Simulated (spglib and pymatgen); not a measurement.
# YbCoGe$_{2}$: one structure

This cell was written in a non-standard basis with a shifted origin.

```xyz
8
Lattice="4.2067 0.0000 4.1157 0.0000 0.0000 4.1157 2.1033 -8.3873 0.0000" Properties=species:S:1:pos:R:3 pbc="T T T"
Co     2.8517    -7.6500     3.3247
Co     4.9550    -5.3221     5.3825
Ge     4.9550    -3.0412     5.3825
Ge     4.9550    -6.4995     3.3247
Ge     2.8517    -6.4726     1.2669
Ge     0.7483    -1.5436     3.3247
Yb     2.8517    -0.4746     5.3825
Yb     2.8517    -4.1103     3.3247
```

**Question.** Determine the space group and list the independent atoms.

**Answer.** Orthorhombic, point group mmm, Pearson symbol oS16; the primitive cell holds 8 atoms. Sites, in one of the equivalent choices of origin:

Space group Cmcm (No. 63); a = 4.2067 Å, b = 16.7746 Å, c = 4.1157 Å, α = β = γ = 90.00°

```tsv
atom	site	symmetry	x	y	z
Yb	4c	m2m	0.0000	0.1084	0.2500
Co	4c	m2m	0.0000	0.3194	0.2500
Ge	4c	m2m	0.0000	0.4554	0.2500
Ge	4c	m2m	0.0000	0.2492	0.7500
```

Coordinates from mp-1086674 of the Materials Project (computed, not measured). By spglib and pymatgen, symprec 0.01 Å.
